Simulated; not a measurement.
# 1T-TiSTe bilayer (like faces together) in a perpendicular field, part 2 of 2

Aim: how the 1T-TiSTe bilayer (like faces together) screens a field along its normal, and what the field does to its bands. A positive field points along +c.

Plane-wave DFT, PBE-D4, built-in PAW (the session's first sound run).

So far. Step 9 (Response, atoms held): The induced dipole is that of a conductor 11.81 Å thick. Step 10 (With spin-orbit coupling, k-mesh 12×12×1): The work function of the upper face is 4.59 eV.

## 12. With spin-orbit coupling, k-mesh 12×12×1, field -0.2 V/Å

This step: plane-wave DFT, PBE, fully relativistic PAW with spin-orbit coupling.

The same in a field along the normal.

Contents of input.yaml:

```yaml
crystal:
  lattice:
    - [3.5486134937, 0.0, 0.0]
    - [-1.7743067469, 3.0731894338, 0.0]
    - [0.0, 0.0, 27.2515944053]
  atoms:
    - { symbol: Te, position: [0.6666666667, 0.3333333333, 0.330255906] }
    - { symbol: Ti, position: [0.0, 0.0, 0.399991804] }
    - { symbol: S, position: [0.3333333333, 0.6666666667, 0.4450769897] }
    - { symbol: Te, position: [0.0, 0.0, 0.669744094] }
    - { symbol: Ti, position: [0.3333333333, 0.6666666667, 0.6000128436] }
    - { symbol: S, position: [0.6666666667, 0.3333333333, 0.5548740807] }
kpoints:
  mp_grid: { grid: [12, 12, 1] }
  band_path: { path: [[0, 0, 0], [0.12, 0, 0]], npoints: 24 }
hamiltonian:
  xc: pbe
  pseudopotentials: { kind: paw_fr }
magnetization:
  noncollinear: true
  spin_orbit: true
scf:
  occupations: { method: fermi_dirac, width: 0.02585 }
  convergence: { dr2_threshold: 1.0e-09 }
efield:
  axis: 3
  dipole_correction: true
  ramp_position: 0.9662
  ramp_width: 0.0675
  amplitude: -0.2
output:
  write_potential: true
  write_density: true
  volumetric_format: npy
```

Launch:

```sh
> dft run input.yaml --threads 4 --pin off --max-ram 6144MiB --backend cpu --events-out ev --progress --plain --runs-dir out
```

The job ended after 59 s (4 threads of Intel Xeon Platinum 8488C (Sapphire Rapids), shared host; peak memory 2.5 GiB; 3.8 min of CPU time).

Numbers from this step:

* energy at zero smearing: -20775.0795 eV
* dipole along the normal: -0.1431 e·Å

The dipole is -0.143 e·Å.

## 13. Spin splitting near the zone centre, field -0.2 V/Å

This step: plane-wave DFT, PBE, fully relativistic PAW with spin-orbit coupling; spin splitting near the zone centre.

This step gave:

| Quantity | Value |
| --- | --- |
| largest split over 2k that stays linear in k | 0.03424 eV Å |

## 14. Varying the input

This step: plane-wave DFT, PBE-D4, built-in PAW.

A run with a changed input: it repeats the earlier run at 0.1 V/Å with crystal.symmetry to detect: false, scf.lower_state_search to standard and basis.ecutwfc to 800 eV.

Edit input.yaml of step 12 so:

```diff
@@ -12,14 +12,15 @@
     - { symbol: S, position: [0.6666666667, 0.3333333333, 0.5548740807] }
+  symmetry: { detect: false }
 kpoints:
-  mp_grid: { grid: [12, 12, 1] }
-  band_path: { path: [[0, 0, 0], [0.12, 0, 0]], npoints: 24 }
+  mp_grid: { grid: [18, 18, 1] }
+  band_path:
+    path: [[0, 0, 0], [0.5, 0, 0], [0.33333333, 0.33333333, 0], [0, 0, 0]]
+    npoints: 16
 hamiltonian:
   xc: pbe
-  pseudopotentials: { kind: paw_fr }
-magnetization:
-  noncollinear: true
-  spin_orbit: true
+  dispersion: d4
 scf:
   occupations: { method: fermi_dirac, width: 0.02585 }
-  convergence: { dr2_threshold: 1.0e-09 }
+  convergence: { dr2_threshold: 1.0e-10 }
+  lower_state_search: standard
 efield:
@@ -29,3 +30,3 @@
   ramp_width: 0.0675
-  amplitude: -0.2
+  amplitude: 0.1
 output:
@@ -34 +35,3 @@
   volumetric_format: npy
+basis:
+  ecutwfc: "800 eV"
```

It took 2.5 min on 4 threads; peak memory 5.1 GiB; 9.9 min of CPU time.

This step gave:

* energy at zero smearing: -20771.3347 eV
* dipole along the normal: 0.07096 e·Å

The electronic bands at the labelled points (eV, zero at the Fermi level):

```tsv
point	band 31	band 32	band 33	band 34	band 35	band 36	band 37	band 38
Γ	0.20	0.20	0.22	0.22	0.86	0.94	0.94	1.01
halfway	-1.72	-1.57	-0.63	-0.60	0.20	0.21	1.16	1.21
M	-2.25	-2.22	-0.90	-0.86	-0.05	-0.03	1.14	1.16
halfway	-2.32	-2.31	-2.14	-2.08	0.43	0.45	1.14	1.16
K	-2.67	-2.57	-2.38	-2.34	0.84	0.84	0.93	0.95
halfway	-1.69	-1.61	-1.39	-1.36	0.34	0.43	0.94	0.99
Γ	0.20	0.20	0.22	0.22	0.86	0.94	0.94	1.01
```

```tsv
quantity	this run	earlier run	difference
dipole along the normal (e·Å)	0.07096	0.07097	-2.3e-6
```

The dipole moves by under 0.5 % or 5e-5 e·Å.

Of the bands kept, 6 cross the Fermi level on this path.

## 15. A changed input

This step: plane-wave DFT, PBE-D4, built-in PAW, but for the change named below.

Another changed input: it repeats the earlier run at 0.1 V/Å with basis.ecutwfc to 58.8 Ry, scf.n_extra_bands to 4 and hamiltonian.xc from pbe to lda.

Edit input.yaml of step 14 so:

```diff
@@ -12,3 +12,2 @@
     - { symbol: S, position: [0.6666666667, 0.3333333333, 0.5548740807] }
-  symmetry: { detect: false }
 kpoints:
@@ -19,3 +18,3 @@
 hamiltonian:
-  xc: pbe
+  xc: lda
   dispersion: d4
@@ -24,3 +23,3 @@
   convergence: { dr2_threshold: 1.0e-10 }
-  lower_state_search: standard
+  n_extra_bands: 4
 efield:
@@ -36,2 +35,2 @@
 basis:
-  ecutwfc: "800 eV"
+  ecutwfc: "58.8 Ry"
```

Wall time 37 s (4 threads); peak memory 1.8 GiB.

Numbers from this step:

```
energy at zero smearing : -20302.0717 eV
dipole along the normal : 0.07088 e·Å
```

Electronic bands along the path, in eV, zero at the Fermi level:

```tsv
point	band 31	band 32	band 33	band 34	band 35	band 36	band 37	band 38
Γ	0.21	0.21	0.22	0.22	0.83	0.98	0.98	1.05
halfway	-1.66	-1.51	-0.60	-0.57	0.19	0.20	1.15	1.21
M	-2.19	-2.15	-0.85	-0.81	-0.06	-0.03	1.14	1.16
halfway	-2.26	-2.25	-2.08	-2.01	0.43	0.44	1.12	1.14
K	-2.60	-2.50	-2.31	-2.28	0.80	0.81	0.93	0.96
halfway	-1.63	-1.54	-1.35	-1.31	0.32	0.42	0.93	0.98
Γ	0.21	0.21	0.22	0.22	0.83	0.98	0.98	1.05
```

```tsv
quantity	this run	earlier run	difference
dipole along the normal (e·Å)	0.07088	0.07097	-8.2e-5
```

The dipole moves by under 0.5 % or 5e-5 e·Å. The run took 13 SCF cycles against 14.

Of the bands kept, 6 cross the Fermi level on this path.

## 16. Summary of results

```
gap without field                                        : none
work function, upper face                                : 4.59 eV
equivalent conductor thickness, atoms held               : 11.8 Å
largest split over 2k that stays linear in k at 0 V/Å    : 0.0228 eV Å
largest split over 2k that stays linear in k at -0.2 V/Å : 0.0342 eV Å
```

In words: The induced dipole equals that of a perfect conductor 11.81 Å thick, while the outer atoms lie 9.25 Å apart. There is no gap over 0.03 eV, with or without the field. The main runs have no spin polarisation; a magnetic state could lie lower and would change these results. The field series itself is without spin-orbit coupling.

[Logs are printed without paths, hosts, clocks, repeated set-up lines and the standing remarks that a program may print on its own settings, such as how far it seeks lower states.]

[Hosts, paths, dates, database ids (printed as entryN), source tags and the programs' standing remarks are cut or masked in the printed files.]

[Maps of the electrostatic potential energy from the program leave out the sawtooth potential of an applied field or a dipole correction, so their vacuum need not be flat; planar profiles and work functions include it.]
